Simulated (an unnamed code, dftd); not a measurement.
Reaction: C2H4O2 (SMILES CC(=O)O) → C2H3O (SMILES C[C]=O, doublet) + HO (SMILES [OH], doublet) (the C-O bond breaks)
Each species at its own B3LYP-D3(BJ)/def2-TZVP minimum (unnamed code), one conformer.

Quantity: bond dissociation energy (enthalpy at 298 K, B3LYP-D3(BJ) rigid-rotor harmonic-oscillator terms), in kcal/mol. UHF or UKS for unpaired electrons; spin-orbit terms are left out. CBS(X,Y): correlation extrapolated as X^-3, Hartree-Fock from the larger set. A bracket is a step between two methods taken in the basis named. The functionals are non-relativistic, so their misses hold any scalar relativity. Double hybrids freeze cores in their MP2 part. 'core' is core correlation in cc-pwCVTZ, 'X2C' scalar relativity in cc-pVTZ-DK, both at CCSD(T).

Compared with CCSD(T)/CBS(cc-pVTZ,cc-pVQZ) + [CCSDT(Q) - CCSD(T)]/cc-pVDZ + core + X2C (unnamed code).

### Question
Rank these levels by how close they come to it, closest first: PBE0/def2-TZVPD (unnamed code); B2GP-PLYP-D3(BJ)/def2-TZVPD (unnamed code + dftd3); B3LYP/def2-TZVPD (unnamed code); r2SCAN-D3(BJ)/def2-TZVPD (unnamed code + dftd3); wB97M-V/def2-TZVPD (unnamed code).

### Answer
wB97M-V/def2-TZVPD (109.4 kcal/mol, difference -0.7), PBE0/def2-TZVPD (107.3 kcal/mol, difference -2.8), B2GP-PLYP-D3(BJ)/def2-TZVPD (107.1 kcal/mol, difference -3.0), r2SCAN-D3(BJ)/def2-TZVPD (106.3 kcal/mol, difference -3.8), B3LYP/def2-TZVPD (102.9 kcal/mol, difference -7.2)
